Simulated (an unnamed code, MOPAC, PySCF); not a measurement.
Bond stretch in GaB, lowest triplet found (which spin is the ground state isn't settled by this scan).

Levels of theory: NEVPT4(SD) = unnamed code with FIC NEVPT4(SD) on CASSCF(6,8)/aug-cc-pVDZ, cores with 3d frozen; NEVPT2 = SC NEVPT2 on CASSCF(6,8)/aug-cc-pVDZ, cores with 3d frozen in the unnamed code; AM1, unrestricted, heats of formation (MOPAC); UKS-BP86/6-31G* = PySCF with unrestricted BP86/6-31G*, spherical d.

Energies are in kcal/mol, each relative to the lowest point of its own curve between 1.72 and 2.15 Å, where full CI is lowest.

```tsv
R / Å	NEVPT4(SD)	NEVPT2	AM1	UKS-BP86/6-31G*
1.49	99.4	99.2	26.9	84.1
1.60	54.8	54.7	14.4	44.7
1.72	25.5	25.4	5.1	19.5
1.80	13.7	13.6	1.5	9.7
1.88	6.3	6.2	0.0	3.8
1.97	1.8	1.7	0.3	0.6
2.01	0.7	0.7	0.9	0.1
2.07	0.0	0.0	2.5	0.0
2.15	0.3	0.3	5.2	1.0
```

The scan ran from 1.49 to 7.04 Å; beyond the distances shown full CI changes its symmetry label.
